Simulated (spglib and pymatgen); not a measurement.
## MnCO3 structure problem

```
CELL_PARAMETERS angstrom
      3.85138     0.00000     0.00000
      0.00976     4.86729     0.00000
      1.73096     0.04646     5.95327
ATOMIC_POSITIONS crystal
  Mn 0.50810 0.81335 0.24985
  Mn 0.49190 0.18665 0.75015
  C  0.00100 0.31220 0.24990
  C  0.99900 0.68780 0.75010
  O  0.00820 0.57910 0.24880
  O  0.99180 0.42090 0.75120
  O  0.25970 0.17390 0.11590
  O  0.74030 0.82610 0.88410
  O  0.26630 0.81940 0.61560
  O  0.73370 0.18060 0.38440
```

Question: Give it as an XYZ file.

Answer: 
```xyz
10
Lattice="3.8514 0.0000 0.0000 0.0098 4.8673 0.0000 1.7310 0.0465 5.9533" Properties=species:S:1:pos:R:3 pbc="T T T"
Mn     2.3973     3.9704     1.4874
Mn     3.1948     0.9433     4.4658
C      0.4395     1.5312     1.4877
C      5.1526     3.3826     4.4655
O      0.4679     2.8302     1.4812
O      5.1242     2.0835     4.4721
O      1.2025     0.8518     0.6900
O      4.3896     4.0619     5.2633
O      2.0992     4.0169     3.6648
O      3.4929     0.8969     2.2884
```

The structure is the DFT-relaxed one (GGA, GGA+U or r2SCAN) of Materials Project entry mp-1078473. (spglib and pymatgen; tolerance 0.01 Å.)
